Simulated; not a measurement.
PBE against PBE0 for [AlH2(NMe3)]+. Each level is taken at its own relaxed geometries (where no basis is named, def2-TZVP; DFT functionals carry a dispersion term only where D3 is named).

The structure compared is the lowest at PBE0 among those that both levels reach and that pass the checks made (modes over 15 cm⁻¹, clear bonding, no singlet with degenerate open orbitals and, where defined, T1 under 0.022 for singlets or 0.03 for open shells and <S²> within 0.1 of the pure value). Its geometry at PBE:

```xyz
16

Al     0.2649     0.9930     1.6876
H     -0.9546     1.9472     1.9663
H      1.6754     0.6692     2.3046
C     -1.4776    -0.2750    -0.2474
N     -0.0233    -0.0412     0.0240
C      0.7137    -1.3450     0.0384
C      0.5513     0.8525    -1.0356
H     -1.5960    -0.7591    -1.2278
H     -2.0139     0.6818    -0.2450
H     -1.8972    -0.9291     0.5276
H      1.7755    -1.1686     0.2499
H      0.6117    -1.8364    -0.9402
H      0.2924    -1.9987     0.8128
H      0.4473     0.3767    -2.0223
H      0.0100     1.8098    -1.0513
H      1.6204     1.0230    -0.8417
```
Charge +1, spin multiplicity 1.

```json
[
 {"quantity": "mean Al–H bond of the singlet (Å)", "PBE": "1.573", "r2SCAN": "1.561", "B3LYP (VWN5)": "1.557", "PBE0": "…"},
 {"quantity": "mean C–H bond of the singlet (Å)", "PBE": "1.099", "r2SCAN": "1.091", "B3LYP (VWN5)": "1.090", "PBE0": "…"},
 {"quantity": "mean N–Al bond of the singlet (Å)", "PBE": "1.980", "r2SCAN": "1.955", "B3LYP (VWN5)": "1.972", "PBE0": "…"},
 {"quantity": "mean N–C bond of the singlet (Å)", "PBE": "1.499", "r2SCAN": "1.495", "B3LYP (VWN5)": "1.499", "PBE0": "…"},
 {"quantity": "highest mode of the singlet (cm⁻¹)", "PBE": "3086", "r2SCAN": "3155", "B3LYP (VWN5)": "3147", "PBE0": "…"},
 {"quantity": "harmonic zero-point energy of the singlet (kcal/mol)", "PBE": "83.17", "r2SCAN": "85.50", "B3LYP (VWN5)": "85.59", "PBE0": "…"}
]
```

Question: Estimate the withheld PBE0 values from the levels shown.

Answer: 
- mean Al–H bond of the singlet (Å), PBE0: 1.563
- mean C–H bond of the singlet (Å), PBE0: 1.092
- mean N–Al bond of the singlet (Å), PBE0: 1.959
- mean N–C bond of the singlet (Å), PBE0: 1.485
- highest mode of the singlet (cm⁻¹), PBE0: 3169
- harmonic zero-point energy of the singlet (kcal/mol), PBE0: 85.84

PBE − PBE0: mean Al–H bond of the singlet (Å) +0.011; mean C–H bond of the singlet (Å) +0.007; mean N–Al bond of the singlet (Å) +0.021; mean N–C bond of the singlet (Å) +0.014; highest mode of the singlet (cm⁻¹) -83; harmonic zero-point energy of the singlet (kcal/mol) -2.68.

Singlets are unrestricted at PBE, r2SCAN, B3LYP (VWN5), PBE0. Only some starts were tried; other isomers or loose complexes may lie lower. Multiplicity 3 is left out (borderline bonding at PBE0). Modes are matched by rank, not by symmetry. 

PBE0 is itself an approximate functional, so these are differences between two approximations. Differences are taken before rounding.
Bonds are judged by distance (1.2 times the sum of covalent radii, 1.32 for bridging hydrogen, 1.5 where pieces are held stiffly; atoms across a flat four-ring of two O, N, S or halogen bridges, and doubly bridged s-block atoms, are not joined).
